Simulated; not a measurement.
Job for the program: R-CCSD(T)/aug-cc-pV(D+d)Z on C2H4 (SMILES C=C) with ghost functions, monomers drawn apart or pushed together. Files ending in .json are basis or fitting sets from the Basis Set Exchange.

Input for the program:
```yaml
crystal:
  periodic: [false, false, false]
  atoms:
    - {symbol: C, position_ang: [0.27950918, 0.56271247, -0.10739212]}
    - {symbol: C, position_ang: [-0.06631903, -0.69645624, -0.33206844]}
    - {symbol: H, position_ang: [1.30272828, 0.84346806, 0.10968125]}
    - {symbol: H, position_ang: [-0.44663368, 1.36602526, -0.12676840]}
    - {symbol: H, position_ang: [-1.09076349, -0.97664820, -0.54565741]}
    - {symbol: H, position_ang: [0.66027414, -1.49967108, -0.30907797]}
basis:
  gaussian:
    orbitals: aug-cc-pV_D+d_Z.json
    ghost_atoms:
      - {symbol: P, position_ang: [-0.57518659, 0.46013862, 6.08788354]}
      - {symbol: H, position_ang: [-1.76942518, -0.07104959, 5.54139420]}
      - {symbol: H, position_ang: [0.18004757, -0.70403702, 5.80271735]}
      - {symbol: H, position_ang: [-0.88721505, 0.04589409, 7.41084129]}
magnetization: {spin_polarized: false}
correlation: {method: ccsd_t, electrons: outside_noble_gas}
scf: {lower_state_search: off}
```

Q: Give the final energy of this run.

A: -78.3682 hartree (reference determinant -78.0437, T1 diagnostic 0.010).

Q: How many basis functions does it have, and what does it roughly cost on one machine?

A: 141 functions; around 16 core-seconds (rough).
